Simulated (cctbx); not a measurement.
# A crystallographic session in cctbx: Mn2NiS4

Library: cctbx 2025.11. The data are simulated by the first script.

## 1. Simulate the data

run.py:

```python
from cctbx import adptbx, crystal, miller, sgtbx, xray
from cctbx.array_family import flex
from iotbx.shelx import hklf
from scitbx import matrix
import scitbx.random

cs = crystal.symmetry(unit_cell=(6.997, 13.374, 6.932, 90, 118.41, 90), space_group_symbol='Hall: -P 2ybc')  # P2_1/c
atoms = [  # label, site, U (iso, or U11 U22 U33 U12 U13 U23 in A^2), occupancy
    ("Ni1", (0.852, 0.6149, 0.4628), 0.0093, 1),
    ("Mn1", (0.1233, 0.6239, 0.0111), 0.0117, 1),
    ("Mn2", (0.5603, 0.6462, 0.9017), 0.0124, 1),
    ("S1", (0.2299, 0.4475, 0.2378), 0.0126, 1),
    ("S2", (0.7683, 0.4415, 0.2521), 0.0139, 1),
    ("S3", (0.4783, 0.6909, 0.1811), 0.0150, 1),
    ("S4", (0.9175, 0.705, 0.1488), 0.0138, 1),
]
xs = xray.structure(crystal_symmetry=cs)
for label, site, u, occ in atoms:
    u = adptbx.u_cif_as_u_star(cs.unit_cell(), u) if isinstance(u, tuple) else u
    xs.add_scatterer(xray.scatterer(label, site=site, u=u, occupancy=occ))
xs.set_inelastic_form_factors(0.71073, "sasaki")
xs.show_summary()
p1 = xs.expand_to_p1()
ms = miller.build_set(p1, anomalous_flag=True, d_min=0.8)
flex.set_random_seed(544654)
scitbx.random.set_random_seed(544654)
ms = ms.select(flex.random_double(ms.size()) < 0.7)
i = ms.structure_factors_from_scatterers(p1, algorithm="direct").f_calc().as_intensity_array().data()
i = i * 5000 / flex.max(i)
sig = flex.sqrt(i + flex.pow2(0.015 * i) + 4 ** 2)
noise = scitbx.random.variate(scitbx.random.normal_distribution())(i.size())
data = ms.array(data=i + sig * noise, sigmas=sig).set_observation_type_xray_intensity()
with open("data.hkl", "w") as f:
    data.export_as_shelx_hklf(f)
print("reflections written:", data.size(), " <I/sigma> = %.1f" % flex.mean(data.data() / data.sigmas()))
for h, a, b in list(data.sort("data"))[:12]:
    print("%4d%4d%4d %9.1f %7.1f" % (h + (a, b)))
```

```console
$ python run.py
```

```text
Number of scatterers: 7
At special positions: 0
Unit cell: (6.997, 13.374, 6.932, 90, 118.41, 90)
Space group: P 1 21/c 1 (No. 14)
reflections written: 3302  <I/sigma> = 6.2
   4   0  -2    4990.1   103.2
  -4   0   2    4976.7   103.2
   2  -6  -1    4827.1    98.8
  -2  -6   1    4699.1    98.8
  -2  -2   3    3423.6    76.5
   2   2  -3    3379.9    76.5
  -2   2   3    3292.1    76.5
   2  -2  -3    3177.0    76.5
  -2   2  -1    2602.6    62.5
   2  -2   1    2555.0    62.5
   2   2   1    2509.6    62.5
  -2  -2  -1    2465.0    62.5
```

Run time: 0.44 s on 1 thread of Arm Neoverse N1, on a shared host, peak memory 0.07 GiB.

## 2. Symmetry

run.py:

```python
from cctbx import crystal, sgtbx, statistics
from cctbx.array_family import flex
from iotbx.shelx import hklf

p1 = crystal.symmetry(unit_cell=(6.997, 13.374, 6.932, 90, 118.41, 90), space_group_symbol="P 1")
raw = hklf.reader(file_name="data.hkl").as_miller_arrays(crystal_symmetry=p1, anomalous=True)[0]
print(raw.size(), "reflections to d = %.3f A" % raw.d_min())
isig = raw.data() / raw.sigmas()
print("centring   violations  <I/sigma> of those")
best = "P"
for c in "ABCIRF":
    a = raw.customized_copy(space_group_info=sgtbx.space_group_info("Hall: %s 1" % c)).sys_absent_flags().data()
    m = flex.mean(isig.select(a))
    print("%5s %10d of %5d %8.1f" % (c, (isig.select(a) > 4).count(True), a.count(True), m))
    if (isig.select(a) > 4).count(True) < 0.01 * a.count(True):
        best = c
raw = raw.select(~raw.customized_copy(space_group_info=sgtbx.space_group_info("Hall: %s 1" % best)).sys_absent_flags().data())
isig = raw.data() / raw.sigmas()
rows = []
for s in sgtbx.space_group_symbol_iterator():
    g = sgtbx.space_group(s)
    if g.conventional_centring_type_symbol() != best or not g.is_compatible_unit_cell(p1.unit_cell(), 1e-3, 0.02):
        continue
    rows.append((s, g))
print("Laue class    unique    Rint  (classes that these axes allow; Friedel mates merged)")
rint = {}
for s, g in rows:
    laue = g.build_derived_patterson_group()
    key = laue.type().hall_symbol()
    if key not in rint:
        m = raw.customized_copy(space_group_info=laue.info(), anomalous_flag=False).merge_equivalents()
        rint[key] = m.r_int()
        print("%-14s %6d %7.3f" % (laue.type().lookup_symbol(), m.array().size(), m.r_int()))
floor = min(rint.values())
good = [(s, g) for s, g in rows if rint[g.build_derived_patterson_group().type().hall_symbol()] < 2 * floor + 0.03]
top = max(g.build_derived_patterson_group().order_z() for s, g in good)
print("space group    extra absences  I>4sigma  <I/sigma>")
for s, g in good:
    laue = g.build_derived_patterson_group()
    if laue.order_z() != top:
        continue
    a = raw.customized_copy(space_group_info=g.info()).sys_absent_flags().data()
    a &= ~raw.customized_copy(space_group_info=laue.info()).sys_absent_flags().data()
    bad = (isig.select(a) > 4).count(True)
    if bad <= 0.03 * a.count(True):
        print("%-16s %8d %10d %9s  %s" % (s.universal_hermann_mauguin(), a.count(True), bad, "%.1f" % flex.mean(isig.select(a)) if a.count(True) else "-", "centric" if g.is_centric() else "acentric"))
laue = max(good, key=lambda t: t[1].build_derived_patterson_group().order_z())[1].build_derived_patterson_group()
f = raw.customized_copy(space_group_info=laue.info(), anomalous_flag=False).merge_equivalents().array().eliminate_sys_absent().f_sq_as_f()
f.set_observation_type_xray_amplitude()
bins = max(3, min(8, f.size() // 12))
f.setup_binner(n_bins=bins)
w = statistics.wilson_plot(f, {e: n / laue.order_z() for e, n in {'Ni': 4.0, 'Mn': 8.0, 'S': 16.0}.items()}, e_statistics=True)
print("Wilson B = %.2f A^2   <|E^2-1|> = %.3f (0.968 centric, 0.736 acentric)   E^2>4: %.1f %%" % (w.wilson_b, w.mean_e_sq_minus_1, w.percent_e_sq_gt_2))
print("shell (A)         n   <I/sigma>")
m = raw.customized_copy(space_group_info=laue.info(), anomalous_flag=False).merge_equivalents().array().eliminate_sys_absent()
for b in m.setup_binner(n_bins=bins).range_used():
    sel = m.binner().selection(b)
    print("%5.2f - %4.2f %6d %8.1f" % (min(m.binner().bin_d_range(b)[0] if m.binner().bin_d_range(b)[0] > 0 else 99, 99), m.binner().bin_d_range(b)[1], sel.count(True), flex.mean((m.data() / m.sigmas()).select(sel))))
```

```console
$ python run.py
```

```text
3302 reflections to d = 0.800 A
centring   violations  <I/sigma> of those
    A        810 of  1621      6.1
    B        797 of  1607      6.2
    C        839 of  1636      6.0
    I        796 of  1625      6.2
    R       1172 of  2220      6.4
    F       1223 of  2432      6.1
Laue class    unique    Rint  (classes that these axes allow; Friedel mates merged)
P -1             2141   0.047
P 1 2/m 1        1213   0.053
space group    extra absences  I>4sigma  <I/sigma>
P 1 2 1                 0          0         -  acentric
P 1 21 1               11          0      -0.4  acentric
P 1 m 1                 0          0         -  acentric
P 1 c 1                73          0       0.1  acentric
P 1 2/m 1               0          0         -  centric
P 1 21/m 1             11          0      -0.4  centric
P 1 2/c 1              73          0       0.1  centric
P 1 21/c 1             84          0       0.0  centric
Wilson B = 1.01 A^2   <|E^2-1|> = 1.061 (0.968 centric, 0.736 acentric)   E^2>4: 5.2 %
shell (A)         n   <I/sigma>
13.38 - 1.60    166     14.2
 1.60 - 1.27    149     11.2
 1.27 - 1.11    153     11.0
 1.11 - 1.01    140     10.6
 1.01 - 0.94    161      6.8
 0.94 - 0.88    139      6.5
 0.88 - 0.84    160      6.6
 0.84 - 0.80    145      6.7
```

Time: 0.45 s.

## 3. Patterson map

run.py:

```python
from cctbx import crystal, maptbx
from iotbx.shelx import hklf

cs = crystal.symmetry(unit_cell=(6.997, 13.374, 6.932, 90, 118.41, 90), space_group_symbol='Hall: -P 2ybc')  # P2_1/c
raw = hklf.reader(file_name="data.hkl").as_miller_arrays(crystal_symmetry=cs, anomalous=True)[0]
merged = raw.eliminate_sys_absent().merge_equivalents()
fo2 = merged.array().set_observation_type_xray_intensity()
f = fo2.average_bijvoet_mates().f_sq_as_f()
pm = f.patterson_map(symmetry_flags=maptbx.use_space_group_symmetry, sharpening=False, resolution_factor=0.25)
peaks = pm.peak_search(parameters=maptbx.peak_search_parameters(min_distance_sym_equiv=0.4, max_clusters=14)).all()
top = peaks.heights()[0]
print("Patterson group", f.patterson_symmetry().space_group_info())
print("      u       v       w   height  length (A)")
for x, h in zip(peaks.sites(), peaks.heights()):
    y = [t - round(t) for t in x]
    print("%7.3f %7.3f %7.3f %8.1f %8.2f" % (x + (1000 * h / top, cs.unit_cell().length(y))))
```

```console
$ python run.py
```

```text
Patterson group P 1 2/m 1
      u       v       w   height  length (A)
  0.000   0.000   0.000   1000.0     0.00
  0.000   0.500   0.000    525.8     6.69
  0.287   0.250   0.063    474.8     3.82
  0.000   0.247   0.500    408.0     4.79
  0.278   0.000   0.553    316.8     4.37
  0.298   0.500   0.571    310.9     7.99
  0.364   0.067   0.255    222.1     2.48
  0.087   0.174   0.211    220.8     2.66
  0.365   0.176   0.756    197.8     4.36
  0.500   0.000   0.000    184.3     3.50
  0.085   0.066   0.707    178.5     2.53
  0.379   0.433   0.279    157.1     6.27
  0.425   0.248   0.380    156.4     4.40
  0.380   0.323   0.779    146.0     5.65
```

Time: 0.43 s.

## 4. Charge flipping

run.py:

```python
import itertools
from cctbx import crystal, maptbx
from cctbx.array_family import flex
from iotbx.shelx import hklf
from smtbx.ab_initio import charge_flipping as cf

cs = crystal.symmetry(unit_cell=(6.997, 13.374, 6.932, 90, 118.41, 90), space_group_symbol='Hall: -P 2ybc')  # P2_1/c
raw = hklf.reader(file_name="data.hkl").as_miller_arrays(crystal_symmetry=cs, anomalous=True)[0]
merged = raw.eliminate_sys_absent().merge_equivalents()
fo2 = merged.array().set_observation_type_xray_intensity()
f = fo2.average_bijvoet_mates().f_sq_as_f().resolution_filter(d_min=0.8)
p1 = f.expand_to_p1()
work = p1
flex.set_random_seed(43818)
it = cf.weak_reflection_improved_iterator(delta=None, weak_reflection_fraction=0.2)
it.start(work, phases=flex.random_double(p1.size()) * 6.2832, f_000=0)
it.delta = 1.1 * it.rho_map.sigma()
print("cycle      R  skewness")
for n, st in enumerate(itertools.islice(it, 300)):
    if n % 25 == 0:
        print("%5d %6.3f %8.2f" % (n, st.r1_factor(), st.rho_map.skewness()))
rho = p1.phase_transfer(it.f_calc).fft_map().apply_volume_scaling()
polish = cf.low_density_elimination_iterator(constant_rho_c=rho.sigma())
polish.start(f_obs=p1, phases=it.f_calc, f_000=0)
for _ in range(8):
    next(polish)
print("origin shift          correlation  skewness")
maps = []
for fc, shift, cc in itertools.islice(cf.f_calc_symmetrisations(f, polish.f_calc, 0), 4):
    m = f.phase_transfer(fc).fft_map(symmetry_flags=maptbx.use_space_group_symmetry, resolution_factor=0.25).apply_sigma_scaling()
    maps.append((m.skewness(), cc, m))
    print("%6.3f %6.3f %6.3f %10.3f %9.2f" % (tuple(shift) + (cc, m.skewness())))
skew, cc, m = max((t for t in maps if t[1] > maps[0][1] - 0.04), key=lambda t: t[0])
print("taken: symmetry correlation %.3f, skewness %.2f" % (cc, skew))
peaks = m.peak_search(parameters=maptbx.peak_search_parameters(min_distance_sym_equiv=0.9, max_clusters=12)).all()
sps = cs.special_position_settings(min_distance_sym_equiv=0.5)
print("peak      x       y       z  mult  height/sigma")
for k, (x, h) in enumerate(zip(peaks.sites(), peaks.heights())):
    ss = sps.site_symmetry(x)
    print("Q%-3d %7.4f %7.4f %7.4f %4d %8.1f" % ((k + 1,) + tuple(t % 1 for t in ss.exact_site()) + (ss.multiplicity(), h)))
```

```console
$ python run.py
```

```text
cycle      R  skewness
    0  0.618     0.36
   25  0.274     4.50
   50  0.244     4.11
   75  0.249     4.15
  100  0.247     4.09
  125  0.239     4.05
  150  0.241     4.07
  175  0.245     4.04
  200  0.240     4.01
  225  0.236     4.02
  250  0.231     4.01
  275  0.238     4.02
origin shift          correlation  skewness
-0.002  0.031  0.417      0.874      0.98
 0.312  0.280  0.151      0.880      0.96
 0.253  0.282  0.426      0.880      1.02
 0.397  0.034  0.207      0.863      1.14
taken: symmetry correlation 0.863, skewness 1.14
peak      x       y       z  mult  height/sigma
Q1    0.1786  0.6300  0.4879    4      6.3
Q2    0.3809  0.1354  0.0316    4      5.7
Q3    0.4983  0.1977  0.7597    4      5.7
Q4    0.2406  0.7111  0.2110    4      5.5
Q5    0.0453  0.0630  0.8479    4      5.0
Q6    0.0367  0.5477  0.8472    4      5.0
Q7    0.1394  0.2274  0.0611    4      5.0
Q8    0.4427  0.0237  0.6707    4      4.9
Q9    0.1194  0.1110  0.5653    4      4.0
Q10   0.2522  0.0489  0.2100    4      4.0
Q11   0.2540  0.2044  0.2456    4      4.0
Q12   0.0915  0.6212  0.5844    4      3.9
```

Time: 0.81 s.

## 5. Refinement (model from the peaks)

run.py:

```python
import math
from cctbx import adptbx, crystal, maptbx, sgtbx, xray
from cctbx.array_family import flex
from cctbx.xray import observations
from iotbx.shelx import hklf
from scitbx.lstbx import normal_eqns_solving
from smtbx import absolute_structure, utils
from smtbx.refinement import constraints, least_squares

cs = crystal.symmetry(unit_cell=(6.997, 13.374, 6.932, 90, 118.41, 90), space_group_symbol='Hall: -P 2ybc')  # P2_1/c
atoms = [  # label, site, U (iso, or U11 U22 U33 U12 U13 U23 in A^2), occupancy
    ("Mn1", (0.1786, 0.63, 0.4879), 0.0200, 1),
    ("S1", (0.3809, 0.1354, 0.0316), 0.0200, 1),
    ("S2", (0.4983, 0.1977, 0.7597), 0.0200, 1),
    ("Ni1", (0.2406, 0.7111, 0.211), 0.0200, 1),
    ("Mn2", (0.0453, 0.063, 0.8479), 0.0200, 1),
    ("S3", (0.4427, 0.0237, 0.6707), 0.0200, 1),
    ("S4", (0.1194, 0.111, 0.5653), 0.0200, 1),
]
xs = xray.structure(crystal_symmetry=cs)
for label, site, u, occ in atoms:
    u = adptbx.u_cif_as_u_star(cs.unit_cell(), u) if isinstance(u, tuple) else u
    xs.add_scatterer(xray.scatterer(label, site=site, u=u, occupancy=occ))
xs.set_inelastic_form_factors(0.71073, "sasaki")
raw = hklf.reader(file_name="data.hkl").as_miller_arrays(crystal_symmetry=cs, anomalous=True)[0]
merged = raw.eliminate_sys_absent().merge_equivalents()
fo2 = merged.array().set_observation_type_xray_intensity()
print("Rint %.3f, %d unique reflections to %.2f A" % (merged.r_int(), fo2.size(), fo2.d_min()))
for sc in xs.scatterers():
    sc.flags.set_grad_site(True)
    sc.flags.set_grad_u_aniso(sc.flags.use_u_aniso())
    sc.flags.set_grad_u_iso(sc.flags.use_u_iso())
obs = fo2.as_xray_observations()
extra = {}
rep = constraints.reparametrisation(xs, [], utils.connectivity_table(xs), **extra)
ls = least_squares.crystallographic_ls(obs, rep, weighting_scheme=least_squares.mainstream_shelx_weighting(a=0, b=0))
print("cycle     R1     wR2    GooF  max shift (A)")
for cycle in range(6):
    ls.build_up()
    r1, wr2, goof = ls.r1_factor(cutoff_factor=2)[0], ls.wR2(), ls.goof()
    old = xs.sites_cart()
    normal_eqns_solving.levenberg_marquardt_iterations(ls, n_max_iterations=3, tau=0.0001, step_threshold=1e-7)
    big = flex.max((xs.sites_cart() - old).norms())
    print("%4d %7.4f %7.4f %7.3f %9.5f" % (cycle + 1, r1, wr2, goof, big))
    ls.build_up(objective_only=True)
    if abs(ls.wR2() - wr2) < 5e-5 and big < 5e-4:
        break
ls.build_up()
print("final R1 %.4f wR2 %.4f GooF %.3f  parameters %d  data/parameter %.1f" % (ls.r1_factor(cutoff_factor=2)[0], ls.wR2(), ls.goof(), ls.n_parameters, fo2.size() / ls.n_parameters))
cov = ls.covariance_matrix_and_annotations()
su = dict(zip(cov.annotations, (math.sqrt(max(v, 0)) for v in cov.matrix.matrix_packed_u_diagonal())))
a2 = cs.unit_cell().reciprocal_parameters()[0] ** -2
print("atom        x        y        z      Ueq    occ   su(xyz)  su(Uiso or U11)")
for sc in xs.scatterers():
    s = max(su.get(sc.label + k, 0) for k in (".x", ".y", ".z"))
    npd = "" if sc.is_positive_definite_u(cs.unit_cell()) else "  NPD"
    print("%-5s %8.5f %8.5f %8.5f %8.4f %6.3f %8.5f %7.4f%s" % ((sc.label,) + sc.site + (sc.u_iso_or_equiv(cs.unit_cell()), sc.occupancy, s, su.get(sc.label + ".uiso", su.get(sc.label + ".u11", 0) * a2), npd)))
fo = fo2.f_sq_as_f()
fc = fo.structure_factors_from_scatterers(xs, algorithm="direct").f_calc()
diff = fo.f_obs_minus_f_calc(1 / math.sqrt(ls.scale_factor()), fc).average_bijvoet_mates()
m = diff.fft_map(symmetry_flags=maptbx.use_space_group_symmetry, resolution_factor=0.25).apply_volume_scaling()
print("difference map: max %.2f min %.2f rms %.2f" % (m.statistics().max(), m.statistics().min(), m.statistics().sigma()))
peaks = m.peak_search(parameters=maptbx.peak_search_parameters(min_distance_sym_equiv=0.6, max_clusters=5)).all()
near = xs.closest_distances(peaks.sites(), distance_cutoff=4)
sps = cs.special_position_settings(min_distance_sym_equiv=0.5)
for k, (x, h) in enumerate(zip(peaks.sites(), peaks.heights())):
    ss = sps.site_symmetry(x)
    print("Q%-3d %7.4f %7.4f %7.4f %4d %7.2f  %.2f A from %s" % ((k + 1,) + tuple(t % 1 for t in ss.exact_site()) + (ss.multiplicity(), h, near.smallest_distances[k], xs.scatterers()[near.i_seqs[k]].label)))
```

```console
$ python run.py
```

```text
Rint 0.053, 1156 unique reflections to 0.80 A
cycle     R1     wR2    GooF  max shift (A)
   1  0.6987  0.9387  13.926   0.58349
   2  0.5361  0.8061  11.959   0.31348
   3  0.4813  0.7472  11.085   0.13627
   4  0.4567  0.7307  10.841   0.06616
   5  0.4474  0.7251  10.758   0.02980
   6  0.4447  0.7235  10.734   0.01331
final R1 0.4437 wR2 0.7230 GooF 10.727  parameters 28  data/parameter 41.3
atom        x        y        z      Ueq    occ   su(xyz)  su(Uiso or U11)
Mn1    0.13182  0.62486  0.50845   0.0193  1.000  0.00195  0.0031
S1     0.43253  0.14350  0.08646   0.0001  1.000  0.00217  0.0028
S2     0.51667  0.18999  0.79678   0.0158  1.000  0.00327  0.0037
Ni1    0.24026  0.68776  0.23279   0.1908  1.000  0.00723  0.0177
Mn2    0.07343  0.08040  0.83689   0.2640  1.000  0.01117  0.0303
S3     0.54397  0.06225  0.80103   0.1151  1.000  0.00933  0.0172
S4     0.15450  0.11606  0.53899   0.0001  1.000  0.00242  0.0027
difference map: max 26.60 min -10.33 rms 2.76
Q1    0.1465  0.1147  0.5335    4   27.24  0.05 A from S4
Q2    0.4420  0.1476  0.1107    4   25.75  0.16 A from S1
Q3    0.0726  0.2035  0.8352    4   23.56  1.65 A from Mn2
Q4    0.2169  0.0514  0.2298    4   17.88  2.34 A from S3
Q5    0.2266  0.5560  0.2526    4   16.87  1.77 A from Ni1
```

Time: 0.84 s.

Figures of merit this high mean that the model is still wrong or incomplete.

## 6. Charge flipping

run.py, as its changes from the last script of this kind:

```diff
@@ -13,2 +13,3 @@
-work = p1
-flex.set_random_seed(43818)
+p1.setup_binner_counting_sorted(reflections_per_bin=max(40, p1.size() // 12))
+work = p1.array(data=p1.data() / p1.amplitude_quasi_normalisations().data())
+flex.set_random_seed(43819)
@@ -19,2 +20,2 @@
-for n, st in enumerate(itertools.islice(it, 300)):
-    if n % 25 == 0:
+for n, st in enumerate(itertools.islice(it, 600)):
+    if n % 50 == 0:
```

```console
$ python run.py
```

```text
cycle      R  skewness
    0  0.616     0.25
   50  0.516     2.91
  100  0.501     3.05
  150  0.490     2.91
  200  0.506     2.91
  250  0.492     2.86
  300  0.492     2.87
  350  0.502     2.99
  400  0.504     2.99
  450  0.513     2.92
  500  0.507     2.78
  550  0.505     2.84
origin shift          correlation  skewness
 0.235  0.078  0.269      0.910      1.76
 0.235  0.330  0.268      0.912      2.04
 0.097  0.076 -0.009      0.897      1.52
 0.376  0.086  0.043      0.894      1.56
taken: symmetry correlation 0.912, skewness 2.04
peak      x       y       z  mult  height/sigma
Q1    0.3890  0.6190  0.9684    4      9.4
Q2    0.3104  0.5496  0.2827    4      7.7
Q3    0.2876  0.0563  0.2685    4      7.5
Q4    0.1284  0.6316  0.4251    4      7.2
Q5    0.4409  0.6956  0.6568    4      6.5
Q6    0.4173  0.1110  0.9885    4      6.1
Q7    0.9964  0.2104  0.7987    4      5.2
Q8    0.1162  0.1398  0.3927    4      5.2
Q9    0.1326  0.0224  0.5204    4      3.1
Q10   0.1233  0.1463  0.6068    4      3.1
Q11   0.4223  0.2141  0.0660    4      2.6
Q12   0.3540  0.7364  0.4744    4      2.5
```

It took 1.1 s on 1 thread of Arm Neoverse N1 (shared host), peak memory 0.08 GiB.

[Logs are printed without paths, hosts, clocks, repeated set-up lines and the standing remarks that a program may print on its own settings, such as how far it seeks lower states.]
